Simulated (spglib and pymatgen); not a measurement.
An unreduced description of a crystal follows.

```cif
data_CuF4Rb2
_chemical_formula_sum 'Cu1 F4 Rb2'
_space_group_name_H-M_alt 'P 1'
_space_group_IT_number 1
_cell_length_a 7.26090
_cell_length_b 13.25456
_cell_length_c 13.90263
_cell_angle_alpha 17.563
_cell_angle_beta 38.462
_cell_angle_gamma 24.114
loop_
_space_group_symop_operation_xyz
  'x, y, z'
loop_
_atom_site_label
_atom_site_type_symbol
_atom_site_fract_x
_atom_site_fract_y
_atom_site_fract_z
_atom_site_occupancy
Cu1 Cu 0.42789 0.18077 0.92769 1
F1 F 0.42789 0.18077 0.42769 1
F2 F 0.42789 0.32513 0.92769 1
F3 F 0.42789 0.68077 0.42769 1
F4 F 0.42789 0.03641 0.92769 1
Rb1 Rb 0.42789 0.53739 0.92769 1
Rb2 Rb 0.42789 0.82415 0.92769 1
```

**Question.** What is the symmetry of this crystal? Give space group, standard cell and sites.

**Answer.** Tetragonal, point group 4/mmm, Pearson symbol tI14; the primitive cell holds 7 atoms. Sites, in one of the equivalent choices of origin:

Space group I4/mmm (No. 139); a = b = 4.1952 Å, c = 13.2546 Å, α = β = γ = 90.00°

```
atom  site  symmetry       x       y       z
----  ----  --------  ------  ------  ------
Rb      4e       4mm  0.0000  0.0000  0.3566
Cu      2a     4/mmm  0.0000  0.0000  0.0000
F       4e       4mm  0.0000  0.0000  0.1444
F       4c      mmm.  0.0000  0.5000  0.0000
```

Structure: Materials Project mp-1025177, relaxed with DFT. Analysis: spglib and pymatgen, 0.01 Å.
